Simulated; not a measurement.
## Stack of Ti2NOS MXene under V2CCl2 MXene, shifted by a third of the diagonal in a perpendicular field

Aim: how the stack of Ti2NOS MXene under V2CCl2 MXene, shifted by a third of the diagonal screens a field along its normal, and what the field does to its bands. A positive field points along +c.

Program: an electronic-structure code. Level of theory: plane-wave DFT, PBE-D3(BJ), built-in PAW, in the first sound run; inputs show where later runs differ. Results are calculated unless marked as measured.

## Step 1: The structure

The cell holds 10 atoms: 1 S, 2 Ti, 1 N, 1 O, 2 Cl, 2 V and 1 C. Its edges and angles: a = 3.020 Å, b = 3.020 Å, c = 59.002 Å, α = 90.0°, β = 90.0°, γ = 120.0°. Regions: layer 1: Ti2NOS MXene, 5 atoms (1 S, 2 Ti, 1 N and 1 O); layer 2: V2CCl2 MXene, 5 atoms (2 Cl, 2 V and 1 C). Vacuum lies along c.

## Step 2: Relaxation

The starting cell is a guess, so the in-plane lattice and the atoms are relaxed first, with the slab cut off from its images along the normal.

File input.yaml:

```yaml
crystal:
  lattice:
    - [3.020446, 0.0, 0.0]
    - [-1.510223, 2.6157829668, 0.0]
    - [0.0, 0.0, 59.0019224569]
  atoms:
    - { symbol: S, position: [0.3333333333, 0.6666666667, 0.3813435065] }
    - { symbol: Ti, position: [0.6666666667, 0.3333333333, 0.4113877137], spin: 1.0 }
    - { symbol: "N", position: [0.0, 0.0, 0.4316423098] }
    - { symbol: Ti, position: [0.3333333333, 0.6666666667, 0.4518969059], spin: 1.0 }
    - { symbol: O, position: [0.6666666667, 0.3333333333, 0.4716057647] }
    - { symbol: Cl, position: [0.6666666667, 0.3333333333, 0.5224515656] }
    - { symbol: V, position: [0.0, 0.0, 0.550410365], spin: 2.0 }
    - { symbol: C, position: [0.3333333333, 0.6666666667, 0.5705540295] }
    - { symbol: V, position: [0.6666666667, 0.3333333333, 0.590697694], spin: 2.0 }
    - { symbol: Cl, position: [0.0, 0.0, 0.6186564935] }
  periodic: [true, true, false]
magnetization:
  spin_polarized: true
kpoints:
  mp_grid: { grid: [12, 12, 1] }
hamiltonian:
  xc: pbe
  dispersion: d3bj
scf:
  occupations: { method: fermi_dirac, width: 0.05 }
  convergence: { dr2_threshold: 1.0e-09 }
relax:
  f_tol: 0.004
  max_steps: 90
  cell: {}
output:
  write_potential: true
  write_density: true
  volumetric_format: npy
```

Run with:

```sh
> dft run input.yaml --threads 4 --pin off --max-ram 12288MiB --backend cpu --events-out ev --progress --plain --runs-dir out
```

Numbers of over 12 decimals in the logs are rounded to 6 here.

Log:

```text
Warning: relax.cell: scf.convergence.dr2_threshold = 1e-9 eV is looser than the 1.73583301128e-10 eV advised for a relaxation that steers and ends on the stress (1e-10 eV for each atom of the cell: 10, times the square of relax.cell.stress_2d_tol = 0.05 N/m over 24.0 Å (the atoms' height at the walk's start and 5 Å past either face), 2.083e-2 GPa, over a crystal's default 0.05). What an SCF threshold leaves in a stress goes as its square root, and in the free energy as the threshold itself, and one threshold admits the most on a small cell: [figures from the program's tests cut] Set scf.convergence.dr2_threshold to 1.73583301128e-10 eV or tighter. [rest of the remark cut]
Engine: dft, x86_64-unknown-linux-gnu
Pseudopotentials: kind: paw
Pseudopotential: S, paw, valence charge 6, recommended cutoff 420 eV (normal), S.paw
Pseudopotential: Ti, paw, valence charge 12, recommended cutoff 420 eV (normal), Ti.paw
Pseudopotential: N, paw, valence charge 5, recommended cutoff 420 eV (normal), N.paw
Pseudopotential: O, paw, valence charge 6, recommended cutoff 420 eV (normal), O.paw
Pseudopotential: Cl, paw, valence charge 7, recommended cutoff 420 eV (normal), Cl.paw
Pseudopotential: V, paw, valence charge 13, recommended cutoff 420 eV (normal), V.paw
Pseudopotential: C, paw, valence charge 4, recommended cutoff 420 eV (normal), C.paw
Functional definition: PBE
  parameter kappa = 0.804
  parameter beta = 0.066725
  exchange = pbe_x(kappa = kappa, mu = beta*pi^2/3)
  correlation = pbe_c(beta = beta)
Crystal: 10 atoms, lattice volume = 466.164 Å³
Basis set: ecut = 420 eV, 8933 PW (Γ), exchange–correlation on 48×48×800 points (8 copies of the dense FFT grid, shifted against one another)
Bands: 56, of which v1, the nominal top of the filled ones, is band 43 counted from 1 (42 counted from 0)
Symmetry: 6 space group operations
Space group: P3m1 (ITA 156), of the structure as read, at distance tolerance 7.8e-5 Å
Magnetic group: BNS 156.49 (UNI 1279), of the structure as read, at distance tolerance 7.8e-5 Å
k-points: 19 of 144 (time reversal used)
Non-local potential: S, projectors of the file, l = 0: 2, l = 1: 2, l = 2: 2
Non-local potential: Ti, projectors of the file, l = 0: 3, l = 1: 2, l = 2: 3, l = 3: 1
Non-local potential: N, projectors of the file, l = 0: 2, l = 1: 2, l = 2: 1
Non-local potential: O, projectors of the file, l = 0: 2, l = 1: 2, l = 2: 1
Non-local potential: Cl, projectors of the file, l = 0: 2, l = 1: 2, l = 2: 2
Non-local potential: V, projectors of the file, l = 0: 3, l = 1: 2, l = 2: 3, l = 3: 1
Non-local potential: C, projectors of the file, l = 0: 2, l = 1: 2, l = 2: 1
PAW form: soft (Blöchl's): semilocal exchange-correlation on the pseudo side does not see the compensation charge
PAW one-centre angular grid: S, 110 points (default); XC on 64 Gauss nodes
PAW one-centre angular grid: Ti, 590 points (default); XC on 64 Gauss nodes
PAW one-centre angular grid: N, 110 points (default); XC on 64 Gauss nodes
PAW one-centre angular grid: O, 110 points (default); XC on 64 Gauss nodes
PAW one-centre angular grid: Cl, 110 points (default); XC on 64 Gauss nodes
PAW one-centre angular grid: V, 590 points (default); XC on 64 Gauss nodes
PAW one-centre angular grid: C, 110 points (default); XC on 64 Gauss nodes
Starting moments: Σ|m| = 6 μB on 4 of 10 sites
Initial wavefunctions: pseudopotential atomic-orbital guess
Functional: x = pbe(κ = 0.804, μ = 0.219515), c = pbe(β = 0.066725)
SCF iter   1: F=—  HF=-15110.048328 eV  |F-HF|=—  |Δ(HF+E_count)|=         —  Δρ=4.71e-2 (↑4.71e-2 ↓3.34e-2)  dr2=6.00e1  dr2_m=1.46e0  M=2.665 μB ∫|m|=3.550 μB  β_m=0.30  ethr=3.10e-3  ⟨swp⟩=11.1  Hψ=13734  notcnv=0
Mixer restart at iter 1: flushing history
preconditioner: auto → LDOS  [metal: Δε(μ)=0.017 eV  Ē_g=9.507 eV  σ=0.050 eV  W_gap=0.08  n_scr=38 (ndim 8)  ℏωp=12.5 eV  f_vac=0.701  D(μ)=6.19/eV (n_scr^D=28)]
spin=Collinear: LDOS preconditioning applied to the charge; magnetization (m = ρ↑ − ρ↓) channel mixes plain (no charge-response kernel on spin).
SCF iter   2: F=—  HF=-15103.531829 eV  |F-HF|=—  |Δ(HF+E_count)|=    6.52e0  Δρ=2.89e-2 (↑2.89e-2 ↓1.88e-2)  dr2=2.44e1  dr2_m=7.59e-1  M=2.526 μB ∫|m|=3.353 μB  β_m=0.50  ethr=3.10e-3  ⟨swp⟩=4.1  Hψ=4510  notcnv=0  defer=119
SCF iter   3: F=—  HF=-15100.601469 eV  |F-HF|=—  |Δ(HF+E_count)|=    2.93e0  Δρ=6.61e-3 (↑5.92e-3 ↓6.61e-3)  dr2=2.28e0  dr2_m=1.06e-1  M=2.192 μB ∫|m|=2.746 μB  β_m=0.55  ethr=3.10e-3  ⟨swp⟩=4.2  Hψ=5291  notcnv=0  defer=125
SCF iter   4: F=—  HF=-15100.785965 eV  |F-HF|=—  |Δ(HF+E_count)|=   1.84e-1  Δρ=4.38e-3 (↑4.38e-3 ↓3.83e-3)  dr2=1.62e-1  dr2_m=6.76e-2  M=1.837 μB ∫|m|=2.281 μB  β_m=0.65  ethr=2.68e-3  ⟨swp⟩=2.9  Hψ=3094  notcnv=0  defer=105
SCF iter   5: F=—  HF=-15101.056203 eV  |F-HF|=—  |Δ(HF+E_count)|=         —  Δρ=9.07e-3 (↑9.07e-3 ↓7.66e-3)  dr2=1.31e-1  dr2_m=2.97e-1  M=0.760 μB ∫|m|=1.025 μB  β_m=0.65  ethr=1.91e-4  ⟨swp⟩=3.2  Hψ=4701  notcnv=0  defer=107
SCF iter   6: F=—  HF=-15101.024677 eV  |F-HF|=—  |Δ(HF+E_count)|=   3.15e-2  Δρ=2.70e-3 (↑2.70e-3 ↓2.23e-3)  dr2=3.32e-1  dr2_m=2.03e-2  M=0.682 μB ∫|m|=0.811 μB  β_m=0.74  ethr=1.55e-4  ⟨swp⟩=3.0  Hψ=3810  notcnv=0  defer=107
SCF iter   7: F=—  HF=-15101.026081 eV  |F-HF|=—  |Δ(HF+E_count)|=   1.40e-3  Δρ=2.38e-3 (↑2.19e-3 ↓2.38e-3)  dr2=3.80e-2  dr2_m=1.98e-2  M=0.577 μB ∫|m|=0.679 μB  β_m=0.79  ethr=1.55e-4  ⟨swp⟩=3.9  Hψ=4076  notcnv=0  defer=69
SCF iter   8: F=—  HF=-15101.027895 eV  |F-HF|=—  |Δ(HF+E_count)|=   1.81e-3  Δρ=1.67e-3 (↑1.67e-3 ↓1.39e-3)  dr2=2.08e-2  dr2_m=9.57e-3  M=0.525 μB ∫|m|=0.594 μB  β_m=0.82  ethr=4.47e-5  ⟨swp⟩=2.6  Hψ=3511  notcnv=0  defer=63
SCF iter   9: F=—  HF=-15101.028029 eV  |F-HF|=—  |Δ(HF+E_count)|=   1.33e-4  Δρ=7.52e-4 (↑7.52e-4 ↓7.23e-4)  dr2=4.21e-3  dr2_m=2.27e-3  M=0.476 μB ∫|m|=0.524 μB  β_m=0.91  ethr=2.45e-5  ⟨swp⟩=2.5  Hψ=2901  notcnv=0  defer=63
SCF iter  10: F=—  HF=-15101.028338 eV  |F-HF|=—  |Δ(HF+E_count)|=   3.09e-4  Δρ=3.01e-4 (↑3.01e-4 ↓2.93e-4)  dr2=6.45e-4  dr2_m=3.69e-4  M=0.412 μB ∫|m|=0.445 μB  β_m=0.95  ethr=4.95e-6  ⟨swp⟩=3.0  Hψ=3921  notcnv=0  defer=63
SCF iter  11: F=-15101.028413 eV  HF=-15101.028548 eV  |F-HF|=1.35e-4  |Δ(HF+E_count)|=   2.10e-4  Δρ=3.66e-4 (↑3.66e-4 ↓3.53e-4)  dr2=8.87e-5  dr2_m=5.40e-4  M=0.385 μB ∫|m|=0.415 μB  β_m=0.32  ethr=7.59e-7  ⟨swp⟩=3.1  Hψ=4259  notcnv=0  defer=63
[...]
relax step   8: F+E_penalty+E_count = -15102.25679575 eV  Δ(F+E_penalty+E_count) = +9.047e-5 eV  max|allowed force component| = 5.729e-3 eV/Å  Δτ_max = 0.0028 Å  P = +0.043 N/m  Ω = 486.319 Å³  energy of the carried Pulay correction = -1.423e-4 eV  fix = [c, alpha, beta]  reactions: c +0.000 N/m  (8 SCF iters, accepted)
[...]
relax step   9: F+E_penalty+E_count = -15102.25677423 eV  Δ(F+E_penalty+E_count) = +2.152e-5 eV  max|allowed force component| = 1.308e-3 eV/Å  Δτ_max = 0.0004 Å  P = +0.001 N/m  Ω = 486.383 Å³  energy of the carried Pulay correction = -1.669e-4 eV  fix = [c, alpha, beta]  reactions: c +0.000 N/m  (7 SCF iters, accepted)
iter 1 solved again at ethr=5.95e-8 eV; its pass at ethr=3.10e-3 eV (dr2=5.06e-5 eV) is discarded
SCF iter   1: F=—  HF=-15102.256809 eV  |F-HF|=—  |Δ(HF+E_count)|=         —  Δρ=6.07e-6 (↑6.07e-6 ↓6.07e-6)  dr2=4.11e-8  dr2_m=8.10e-12  M=-0.000 μB ∫|m|=0.000 μB  β_m=0.65  ethr=5.95e-8  ⟨swp⟩=7.2  Hψ=24222  notcnv=0
preconditioner: auto → LDOS  [metal: Δε(μ)=0.069 eV  Ē_g=8.341 eV  σ=0.050 eV  W_gap=0.33  n_scr=34 (ndim 8)  ℏωp=12.3 eV  f_vac=0.717  D(μ)=3.87/eV (n_scr^D=22)]
spin=Collinear: LDOS preconditioning applied to the charge; magnetization (m = ρ↑ − ρ↓) channel mixes plain (no charge-response kernel on spin).
SCF iter   2: F=—  HF=-15102.256910 eV  |F-HF|=—  |Δ(HF+E_count)|=   1.01e-4  Δρ=2.18e-6 (↑2.18e-6 ↓2.17e-6)  dr2=1.92e-8  dr2_m=3.00e-12  M=-0.000 μB ∫|m|=0.000 μB  β_m=0.51  ethr=4.84e-11  ⟨swp⟩=5.3  Hψ=7407  notcnv=0
SCF iter   3: F=—  HF=-15102.256943 eV  |F-HF|=—  |Δ(HF+E_count)|=   3.25e-5  Δρ=1.11e-6 (↑1.11e-6 ↓1.11e-6)  dr2=1.44e-9  dr2_m=1.56e-12  M=-0.000 μB ∫|m|=0.000 μB  β_m=0.58  ethr=2.26e-11  ⟨swp⟩=2.9  Hψ=3359  notcnv=0
SCF iter   4: F=-15102.256966 eV  HF=-15102.256961 eV  |F-HF|=5.52e-6  |Δ(HF+E_count)|=   1.78e-5  Δρ=3.85e-7 (↑3.85e-7 ↓3.85e-7)  dr2=3.52e-10  dr2_m=3.09e-13  M=-0.000 μB ∫|m|=0.000 μB  ethr=1.18e-12  ⟨swp⟩=14.4  Hψ=18558  notcnv=0
the starting moments were not kept: the SCF closed with an absolute magnetisation of 2.0e-6 μB, where they sum to 6 μB in size (4 sites). That is at most 0.1 of that sum. Measured as dr2_m measures the in/out step, that magnetisation stands 5.0e-13 eV from none, at or under the dr2_threshold of 1.0e-9 eV: it is no larger than a step whose dr2_m would equal this threshold.
SCF 10 converged in 4 iterations: F = -15102.256966 eV  dr2 = 3.52e-10
relax step  10: F+E_penalty+E_count = -15102.25696613 eV  Δ(F+E_penalty+E_count) = -1.919e-4 eV  max|allowed force component| = 1.306e-3 eV/Å  Δτ_max = 0.0000 Å  P = +0.003 N/m  Ω = 486.383 Å³  fix = [c, alpha, beta]  reactions: c +0.000 N/m  stress off target by 2.52e-3 N/m on what of the cell is left free  SCF on the basis re-selected at this cell (its energy is not comparable with the rows above)  (4 SCF iters)
basis re-selected at this cell: Δ(F+E_penalty+E_count) = -1.919e-4 eV, ΔP = +0.001 N/m vs the last step (what re-selecting the basis moved, of the pressure what is left beyond the Pulay correction that the steps carried, after the strain that the cell walked since its last selection, with what the two solves' SCF thresholds leave and, on support functions, any second-order correction that the steps lacked; it is no m [...]
WARN: The output density's exchange-correlation potential varies sharply where the density is thin. Do not read a vacuum level from v_tot or v_xc, or from such a field of the output density. On a cell that repeats whose density bears no net charge and no dipole along the vacuum's axis use v_es (v_loc + v_h of the components); under efield.dipole_correction with no amplitude use v_es + v_field, which holds any externa [...]
SCF converged after 4 iterations
Magnetization: -0.0000 μB (42.5000 up, 42.5000 down)
Absolute magnetization: 0.0000 μB (∫|ρ↑−ρ↓|, with the PAW one-centre terms)
Spin contamination: 0.0000 ħ² per cell (⟨S²⟩ above its minimum at these occupations)
Per-site moments (μB) at R_I (Å): [(6.424170799264872e-8, 0.977838), (-1.8852115350953002e-7, 0.884380), (1.6775898051754859e-7, 0.884380), (-3.9285390341105577e-7, 0.825353), (5.5433767692599856e-8, 0.825353), (1.5678011922605647e-8, 1.007263), (-3.811339945059394e-7, 0.840834), (1.2723992275001107e-7, 0.838769), (-1.0385841291478588e-7, 0.838769), (1.9632775581884097e-9, 1.012521)]
Free energy (F): -15102.256966 eV
Harris-Foulkes:  -15102.256961 eV  (|F-HF|=5.52e-6)
Internal energy: -15102.224010 eV  (E = F + TS)
E sigma→0 (E₀):  -15102.240488 eV
Entropy (-TS):   -0.032956 eV (-3.296 meV/atom)
Fermi energy:    -5.065080 eV
--- Per-component energies (eV) ---
  E_band       = -2147.413068
  E_kinetic    = 2051.458682
  E_local      = -781055.235741  (includes V_loc(G=0)·N_el)
  E_nonlocal   = 123.721608
  E_hartree    = 389334.814230
  E_xc         = -955.769476
  E_vxc        = -1145.381114  (∫ρ·V_xc dr)
  E_paw        = -6620.340670  (= ΣΔE_a)
  E_vpaw       = -791.611485  (= ΣTr[D̂ρ^β])
  E_aug_tail   = 0.003483  (compensation charges beyond the density's cutoff)
  E_ewald      = 382022.448783
  E_disp       = -3.324908  (pairwise vdW)
  E_smearing   = -0.032956  (= −TS)
  E_closure    = -0.000000  (closes the sum)
  Σ components = -15102.256966   (vs F -15102.256966, Δ=0.00e0)
--- Forces (eV/Å), atoms counted from 1 ---
  atom   1  S      0.00000000     0.00000000     0.00045477
  atom   2  Ti     0.00000000    -0.00000000    -0.00093935
  atom   3  N      0.00000000    -0.00000000     0.00010522
  atom   4  Ti    -0.00000000    -0.00000000     0.00130570
  atom   5  O      0.00000000    -0.00000000    -0.00100286
  atom   6  Cl     0.00000000     0.00000000    -0.00075829
  atom   7  V      0.00000000    -0.00000000     0.00121008
  atom   8  C     -0.00000000    -0.00000000    -0.00110984
  atom   9  V      0.00000000     0.00000000     0.00050597
  atom  10  Cl    -0.00000000     0.00000000     0.00022402
  max |Σ_I F_I| component: 4.57e-6 eV/Å
--- 2D stress c σ (N/m, compression-positive) ---
        0.002521      -0.000000      -0.000000
        0.000000       0.002521       0.000000
       -0.000000       0.000000       0.000000
  P = ½ c Tr σ = 0.0025 N/m
--- Band table (eV; the first three rows and the last of 38) ---
  k-point 0 ↑: bands = [... 39 lower, -6.4177, -5.3574, -5.2171, -5.2171, -5.0077, -5.0077, -4.5200, -4.3232, ... 9 higher]
  k-point 1 ↑: bands = [... 39 lower, -6.1992, -5.8531, -5.6095, -5.3108, -4.9225, -4.5949, -4.4443, -4.3139, ... 9 higher]
  k-point 2 ↑: bands = [... 39 lower, -6.5155, -5.9471, -5.8449, -5.2242, -5.1771, -4.5916, -4.3130, -4.2876, ... 9 higher]
  k-point 18 ↓: bands = [... 39 lower, -7.7825, -5.6565, -5.3592, -5.3373, -4.3537, -4.2562, -3.9919, -3.9754, ... 9 higher]
  the weakly bound empty levels are not read free of the cell's end (no_gap_told)
--- Relaxed structure (8 steps of the walk, 8 accepted, 2 SCFs on fresh bases) ---
  F+E_penalty+E_count = -15102.25696613 eV   max|allowed force component| = 1.306e-3 eV/Å   (the final SCF, on the basis selected at the relaxed cell)
  cell:  # Å, volume = 486.3826 Å³
    - [3.085252, 0, 0]
    - [-1.542626, 2.671906, 0]
    - [0, 0, 59.0019224569]
  atoms:
    - { symbol: S, position: [0.333333, 0.666667, 0.387564] }
    - { symbol: Ti, position: [0.666667, 0.333333, 0.414073] }
    - { symbol: N, position: [-5.315256774508488e-18, -2.2204460492583926e-17, 0.434296] }
    - { symbol: Ti, position: [0.333333, 0.666667, 0.455112] }
    - { symbol: O, position: [0.666667, 0.333333, 0.470558] }
    - { symbol: Cl, position: [0.666667, 0.333333, 0.522711] }
    - { symbol: V, position: [-1.1911702610061507e-17, -2.220446049258388e-17, 0.551020] }
    - { symbol: C, position: [0.333333, 0.666667, 0.567816] }
    - { symbol: V, position: [0.666667, 0.333333, 0.584437] }
    - { symbol: Cl, position: [-3.193902335063632e-17, -2.2204460492583898e-17, 0.613060] }
```

Run time: 4.4 min. Hardware: 4 threads of AMD EPYC 9R14 (Zen 4), shared host; peak memory 1.6 GiB; 17 min of CPU time.

Relaxation path:

```
step  energy less that of the first step (eV)  largest force component (eV/Å)  volume (Å³)
   1                                   0.0000                          3.2650       466.16
   2                                  -1.1057                          1.3153       484.03
   3                                  -1.1628                          0.9142       482.18
   4                                  -1.2109                          0.0623       486.04
   5                                  -1.2112                          0.0180       486.02
   6                                  -1.2113                          0.0030       485.95
  7*                                  -1.2210                          0.0037       485.95
   8                                  -1.2210                          0.0057       486.32
   9                                  -1.2209                          0.0013       486.38
 10*                                  -1.2211                          0.0013       486.38
```

Relaxation steps marked * repeat the geometry before them on a plane-wave basis chosen anew for their cell, so energy and pressure can jump there.

The run keeps the 6 symmetry operations that it works with, so distortions that break them were not tested.

```
cell as run  before  after  change
      a (Å)   3.020  3.085  +2.1 %
      b (Å)   3.020  3.085  +2.1 %
```

The atoms that moved most (Å, along periodic axes as changes of fractional coordinates times the final cell, across vacuum about the mean position):

```
atom     dx     dy      dz  length
  V9  0.000  0.000  -0.369   0.369
  S1  0.000  0.000   0.367   0.367
Cl10  0.000  0.000  -0.330   0.330
 Ti4  0.000  0.000   0.190   0.190
  C8  0.000  0.000  -0.162   0.162
 Ti2  0.000  0.000   0.158   0.158
  N3  0.000  0.000   0.157   0.157
  O5  0.000  0.000  -0.062   0.062
```

The relaxed structure:

```cif
data_structure
_symmetry_space_group_name_H-M 'P 1'
_symmetry_Int_Tables_number 1
_cell_length_a 3.0853
_cell_length_b 3.0853
_cell_length_c 59.0019
_cell_angle_alpha 90.000
_cell_angle_beta 90.000
_cell_angle_gamma 120.000
_cell_volume 486.38
loop_
_atom_site_label
_atom_site_type_symbol
_atom_site_fract_x
_atom_site_fract_y
_atom_site_fract_z
_atom_site_occupancy
S1 S 0.33333 0.66667 0.38756 1
Ti2 Ti 0.66667 0.33333 0.41407 1
N3 N 0.00000 0.00000 0.43430 1
Ti4 Ti 0.33333 0.66667 0.45511 1
O5 O 0.66667 0.33333 0.47056 1
Cl6 Cl 0.66667 0.33333 0.52271 1
V7 V 0.00000 0.00000 0.55102 1
C8 C 0.33333 0.66667 0.56782 1
V9 V 0.66667 0.33333 0.58444 1
Cl10 Cl 0.00000 0.00000 0.61306 1
```

Numbers from this step:

```
energy at zero smearing : -15102.2405 eV
```

The lattice constant a goes from 3.020 to 3.085 Å.

[end of part 1 of 4]

[Logs are printed without paths, hosts, clocks, repeated set-up lines and the standing remarks that a program may print on its own settings, such as how far it seeks lower states.]

[Hosts, paths, dates, database ids (printed as entryN), source tags and the programs' standing remarks are cut or masked in the printed files.]

[Maps of the electrostatic potential energy from the program leave out the sawtooth potential of an applied field or a dipole correction, so their vacuum need not be flat; planar profiles and work functions include it.]
